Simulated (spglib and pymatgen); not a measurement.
```cif
data_Hf4In2Pd4
_chemical_formula_sum 'Hf4 In2 Pd4'
_space_group_name_H-M_alt 'P4/mbm'
_space_group_IT_number 127
_space_group_name_Hall '-P 4 2ab'
_cell_length_a 7.50177
_cell_length_b 7.50177
_cell_length_c 3.35095
_cell_angle_alpha 90.000
_cell_angle_beta 90.000
_cell_angle_gamma 90.000
loop_
_atom_site_label
_atom_site_type_symbol
_atom_site_symmetry_multiplicity
_atom_site_Wyckoff_symbol
_atom_site_fract_x
_atom_site_fract_y
_atom_site_fract_z
_atom_site_occupancy
Hf1 Hf 4 g 0.16607 0.33393 0.00000 1
In1 In 2 b 0.50000 0.50000 0.50000 1
Pd1 Pd 4 h 0.37031 0.12969 0.50000 1
```

Question: Compute the powder pattern for Cu Kα radiation (λ = 1.54184 Å).

Answer: Simulated powder pattern, Cu Kα, λ = 1.54184 Å (kinematic, ideal powder, no thermal factors, no anomalous dispersion; the 30 strongest lines at most, above 1 %, up to 2θ = 90°):

```tsv
2θ (°)	d (Å)	I/Imax (%)	hkl
16.71	5.305	6.0	(110)
23.72	3.751	2.2	(200)
26.57	3.355	7.6	(210)
31.58	2.833	4.7	(111)
33.80	2.652	7.8	(220)
35.94	2.499	25	(201)
37.93	2.372	46	(310)
37.95	2.371	100	(211)
43.50	2.081	3.4	(320)
48.54	1.875	5.4	(400)
50.14	1.819	7.7	(410)
51.70	1.768	7.8	(330)
51.72	1.768	4.4	(321)
54.72	1.677	4.5	(420)
54.79	1.675	11	(002)
57.65	1.599	13	(411)
59.07	1.564	9.4	(331)
65.95	1.417	2.2	(222)
68.57	1.369	16	(312)
69.82	1.347	7.5	(511)
71.09	1.326	3.7	(440)
73.64	1.286	16	(521)
76.14	1.250	4.8	(600)
76.19	1.249	2.8	(402)
77.44	1.232	4.4	(412)
78.67	1.216	4.7	(332)
81.13	1.185	2.9	(422)
82.30	1.172	1.9	(540)
87.17	1.118	4.4	(621)
88.39	1.106	4.4	(541)
```

Coordinates from mp-1079822 of the Materials Project (computed, not measured). By spglib and pymatgen, symprec 0.01 Å.
